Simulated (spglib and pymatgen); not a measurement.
## Ga(MoS$_{2}$)$_{4}$: a form to analyse

An unreduced description of a crystal follows.

```yaml
crystal:
  lattice:
    - [-4.13384, -5.42431, -1.34958]
    - [-9.71301, -6.61621, 2.62352]
    - [-6.37845, 1.04303, -2.56139]
  atoms:
    - { symbol: Ga, position: [0.21052, 0.26220, 0.98391] }
    - { symbol: Mo, position: [0.21052, 0.65867, 0.38038] }
    - { symbol: Mo, position: [0.79640, 0.07279, 0.38038] }
    - { symbol: Mo, position: [0.21052, 0.65867, 0.79450] }
    - { symbol: Mo, position: [0.62464, 0.65867, 0.38038] }
    - { symbol: S, position: [0.21052, 0.39767, 0.11938] }
    - { symbol: S, position: [0.21052, 0.89575, 0.61746] }
    - { symbol: S, position: [0.66864, 0.39767, 0.11938] }
    - { symbol: S, position: [0.75240, 0.85579, 0.11938] }
    - { symbol: S, position: [0.21052, 0.39767, 0.57750] }
    - { symbol: S, position: [0.67632, 0.89575, 0.61746] }
    - { symbol: S, position: [0.74472, 0.36155, 0.61746] }
    - { symbol: S, position: [0.21052, 0.89575, 0.08326] }
```

### Question
Find the space group, the conventional cell and the occupied Wyckoff positions.

### Answer
Cubic, point group -43m, Pearson symbol cF52; the primitive cell holds 13 atoms. Sites, in one of the equivalent choices of origin:

Space group F-43m (No. 216); a = b = c = 9.832 Å, α = β = γ = 90.00°

```
atom  site  symmetry       x       y       z
----  ----  --------  ------  ------  ------
Ga      4b      -43m  0.5000  0.5000  0.5000
Mo     16e       .3m  0.1035  0.1035  0.1035
S      16e       .3m  0.3645  0.3645  0.3645
S      16e       .3m  0.1336  0.8665  0.1336
```

Structure: Materials Project mp-2885, relaxed with DFT. By spglib and pymatgen, symprec 0.01 Å.
